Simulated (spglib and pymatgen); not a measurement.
```cif
data_Ba2In8
_chemical_formula_sum 'Ba2 In8'
_space_group_name_H-M_alt 'I4/mmm'
_space_group_IT_number 139
_space_group_name_Hall '-I 4 2'
_cell_length_a 5.02968
_cell_length_b 5.02968
_cell_length_c 12.06768
_cell_angle_alpha 90.000
_cell_angle_beta 90.000
_cell_angle_gamma 90.000
loop_
_atom_site_label
_atom_site_type_symbol
_atom_site_symmetry_multiplicity
_atom_site_Wyckoff_symbol
_atom_site_fract_x
_atom_site_fract_y
_atom_site_fract_z
_atom_site_occupancy
Ba1 Ba 2 a 0.00000 0.00000 0.00000 1
In1 In 4 d 0.00000 0.50000 0.25000 1
In2 In 4 e 0.00000 0.00000 0.38221 1
```

### Question
What layers does a cut along (001) meet, and what is the surface unit cell?

### Answer
Surface mesh 5.030 Å × 5.030 Å, angle 90.0°, area 25.30 Å². The stacking repeats (up to a lateral shift) every 6.034 Å. Layers (atoms within 0.1 Å grouped), per mesh:

```csv
layer,height (Å),atoms,gap to next (Å)
1,0.00,In2,1.60
2,1.60,In,1.42
3,3.02,Ba,1.42
4,4.44,In,1.60
```

Structure: Materials Project mp-22687, relaxed with DFT. Worked out with spglib and pymatgen to 0.01 Å.
